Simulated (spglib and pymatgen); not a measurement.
Space group I4/mmm (No. 139); a = 6.435 Å, b = 6.435 Å, c = 5.163 Å, α = 90.00°, β = 90.00°, γ = 90.00°

| atom | site | symmetry | x | y | z |
|---|---|---|---|---|---|
| Zr | 2a | 4/mmm | 0.0000 | 0.0000 | 0.0000 |
| V | 4d | -4m2 | 0.0000 | 0.5000 | 0.2500 |
| Ga | 8h | m.2m | 0.3031 | 0.3031 | 0.0000 |

Question: Describe the stacking of atomic layers parallel to (110) and the surface mesh of an ideal cut.

Answer: Surface mesh 5.163 Å × 5.231 Å, angle 119.6°, area 23.49 Å². The stacking repeats (up to a lateral shift) every 4.550 Å. Layers (atoms within 0.1 Å grouped), per mesh:

| layer | height (Å) | atoms | gap to next (Å) |
|---|---|---|---|
| 1 | 0.00 | Ga2 Zr | 1.79 |
| 2 | 1.79 | Ga | 0.48 |
| 3 | 2.27 | V2 | 0.48 |
| 4 | 2.76 | Ga | 1.79 |

Structure: Materials Project mp-1025165, relaxed with DFT. Worked out with spglib and pymatgen to 0.01 Å.
